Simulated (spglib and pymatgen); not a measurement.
## YTiO$_{3}$: a form to analyse

```cif
data_O12Ti4Y4
_chemical_formula_sum 'Y4 Ti4 O12'
_space_group_name_H-M_alt 'Pnma'
_space_group_IT_number 62
_space_group_name_Hall '-P 2ac 2n'
_cell_length_a 5.71762
_cell_length_b 7.70201
_cell_length_c 5.34771
_cell_angle_alpha 90.000
_cell_angle_beta 90.000
_cell_angle_gamma 90.000
loop_
_space_group_symop_operation_xyz
  'x, y, z'
  '-x, -y, -z'
  '-x+1/2, -y, z+1/2'
  'x+1/2, y, -z+1/2'
  'x+1/2, -y+1/2, -z+1/2'
  '-x+1/2, y+1/2, z+1/2'
  '-x, y+1/2, -z'
  'x, -y+1/2, z'
loop_
_atom_site_label
_atom_site_type_symbol
_atom_site_symmetry_multiplicity
_atom_site_Wyckoff_symbol
_atom_site_fract_x
_atom_site_fract_y
_atom_site_fract_z
_atom_site_occupancy
Y1 Y 4 c 0.07152 0.25000 0.97782 1
Ti1 Ti 4 b 0.00000 0.00000 0.50000 1
O1 O 8 d 0.19815 0.55777 0.19049 1
O2 O 4 c 0.45465 0.25000 0.12051 1
```

Problem. Which lines does a powder of this crystal give with neutron radiation (λ = 1.5401 Å)?

Solution. Simulated powder pattern, neutron, λ = 1.5401 Å (kinematic, ideal powder, no thermal factors, coherent scattering alone; the 30 strongest lines at most, above 1 %, up to 2θ = 90°):

```
2θ (°)  d (Å)  I/Imax (%)          hkl
------  -----  ----------  -----------
22.74   3.906          41        (101)
23.07   3.851          23        (020)
37.08   2.422          18        (102)
37.49   2.396          18        (211)
38.87   2.314          39        (031)
38.94   2.311          35        (112)
39.20   2.295         100        (220)
41.05   2.196          71        (022)
42.07   2.145          29        (131)
42.82   2.109          26        (221)
47.55   1.910          15        (230)
48.01   1.893          20        (212)
52.26   1.748          40        (311)
53.81   1.702          15        (103)
59.30   1.557          20        (123)
63.12   1.471          17        (331)
67.78   1.381          23        (401)
70.87   1.328          20        (332)
71.72   1.314          23        (251)
72.53   1.302          39  (303)+(104)
72.66   1.300          20  (152)+(421)
73.72   1.284          28  (060)+(114)
74.30   1.275          31        (143)
77.28   1.233          14  (124)+(323)
79.09   1.209          19        (252)
82.40   1.169          27        (351)
83.09   1.161          23  (333)+(134)
84.80   1.142          21        (153)
85.77   1.132          31        (432)
88.19   1.107          16        (511)
```

Coordinates from mp-4355 of the Materials Project (computed, not measured). (spglib and pymatgen; tolerance 0.01 Å.)
